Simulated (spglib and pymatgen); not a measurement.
A powder of Zr(VGa₂)₂ is tetragonal.

Simulated powder pattern, Cu Kα1, λ = 1.54056 Å (kinematic, ideal powder, no thermal factors, no anomalous dispersion; the 18 strongest lines at most, above 1 %, up to 2θ = 90°):

```tsv
2θ (°)	I/Imax (%)
34.72	39
35.69	99
39.58	92
40.13	63
44.99	51
45.77	100
53.66	17
54.35	11
57.22	14
57.63	9.8
62.87	18
70.04	27
72.18	33
73.28	12
76.17	15
82.86	30
85.60	21
86.65	17
```

### Question
What lattice and cell parameters give these lines?

### Answer
Centring I, a = b = 6.435 Å, c = 5.163 Å, α = β = γ = 90.00°. Lines: 34.72° (002), 35.69° (211), 39.58° (220), 40.13° (112), 44.99° (202), 45.77° (301), 53.66° (222), 54.35° (321), 57.22° (400), 57.63° (312), 62.87° (213), 70.04° (303), 72.18° (332), 73.28° (004), 76.17° (431)+(501), 82.86° (521), 85.60° (512), 86.65° (224). The structure behind the pattern has space group I4/mmm (No. 139); the lines alone need not fix it.

Coordinates from mp-1025165 of the Materials Project (computed, not measured). By spglib and pymatgen, symprec 0.01 Å.
